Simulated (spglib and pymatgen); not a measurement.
Consider the following.

```xyz
5
Lattice="-2.0173 2.0173 4.9295 2.0173 -2.0173 4.9295 2.0173 2.0173 -4.9295" Properties=species:S:1:pos:R:3 pbc="T T T"
Ca     0.0000     0.0000     0.0000
Si     0.0000     0.0000     6.1141
Si     0.0000     0.0000     3.7449
Cu     0.0000     2.0173     2.4647
Cu     2.0173     0.0000     2.4647
```

Problem. Determine the space group and list the independent atoms.

Solution. Tetragonal, point group 4/mmm, Pearson symbol tI10; the primitive cell holds 5 atoms. Sites, in one of the equivalent choices of origin:

Space group I4/mmm (No. 139); a = 4.0345 Å, b = 4.0345 Å, c = 9.8590 Å, α = 90.00°, β = 90.00°, γ = 90.00°

| atom | site | symmetry | x | y | z |
|---|---|---|---|---|---|
| Ca | 2a | 4/mmm | 0.0000 | 0.0000 | 0.0000 |
| Si | 4e | 4mm | 0.0000 | 0.0000 | 0.3798 |
| Cu | 4d | -4m2 | 0.0000 | 0.5000 | 0.2500 |

Coordinates from mp-5486 of the Materials Project (computed, not measured). Worked out with spglib and pymatgen to 0.01 Å.
